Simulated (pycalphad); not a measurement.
An equivalent pycalphad script:

```python
from pycalphad import Database, equilibrium, calculate, variables as v
import numpy as np
db = Database('COST507.tdb')
comps = ['MG', 'LI', 'AL', 'VA']
phases = ['AL12MG17', 'AL2LI3', 'AL4LI9', 'ALLI', 'ALLIMG_TAU', 'ALMG_BETA', 'ALMG_EPS', 'ALMG_GAMMA', 'BCC_A2', 'FCC_A1', 'HCP_A3', 'LIQUID']
eq = equilibrium(db, comps, phases, {v.X('LI'): 0.0794, v.X('AL'): 0.0918, v.T: np.arange(1050, 349, -25), v.P: 101325, v.N: 1}, output=['HM', 'SM'])
```

CALPHAD calculation (pycalphad, COST 507 light-alloy database (1999)), 1 atm. The database dates from 1999; later assessments differ in places, in temperatures and in the compounds included. Amounts are mole fractions of atoms. Diffusion is slow at the low end, where real alloys seldom reach equilibrium.

Results at three of the temperatures:

```
T = 1000.00 K, P = 101325 Pa, N = 1 mol of atoms
G = -52028 J/mol, H = 26720 J/mol, S = 78.75 J/(mol K)  (SER reference)
chemical potentials (J/mol): Mg -48518, Li -73195, Al -65412
phase             fraction      x(Mg)      x(Li)      x(Al)
LIQUID              1.0000     0.8288     0.0794     0.0918
```

```
T = 975.00 K, P = 101325 Pa, N = 1 mol of atoms
G = -50070 J/mol, H = 25879 J/mol, S = 77.90 J/(mol K)  (SER reference)
chemical potentials (J/mol): Mg -46589, Li -71084, Al -63319
phase             fraction      x(Mg)      x(Li)      x(Al)
LIQUID              1.0000     0.8288     0.0794     0.0918
```

```
T = 375.00 K, P = 101325 Pa, N = 1 mol of atoms
G = -15112 J/mol, H = -1239 J/mol, S = 36.99 J/(mol K)  (SER reference)
chemical potentials (J/mol): Mg -12513, Li -40280, Al -16804
phase             fraction      x(Mg)      x(Li)      x(Al)
HCP_A3              0.8340     0.9895   0.000719     0.0098
ALLI                0.1601   0.000341     0.4923     0.5074
ALMG_GAMMA          0.0059     0.5860       none     0.4140
```

Changes of the phase set, refined by bisection:

```json
[
 {"T (°C)": "580.3", "phases above": "LIQUID", "phases below": "HCP_A3 + LIQUID"},
 {"T (°C)": "412.6", "phases above": "HCP_A3 + LIQUID", "phases below": "HCP_A3"},
 {"T (°C)": "402.6", "phases above": "HCP_A3", "phases below": "ALLI + HCP_A3"},
 {"T (°C)": "124.5", "phases above": "ALLI + HCP_A3", "phases below": "ALLI + ALMG_GAMMA + HCP_A3"}
]
```

Database names, with the compositions (at.%) that they take in these runs: ALLI: Al 49-51 Li 49 Mg 0-2; ALMG_GAMMA: Mg 59 Al 41. HCP_A3 is hcp. An entry "none" or "no" means that the model of the phase leaves that element out.
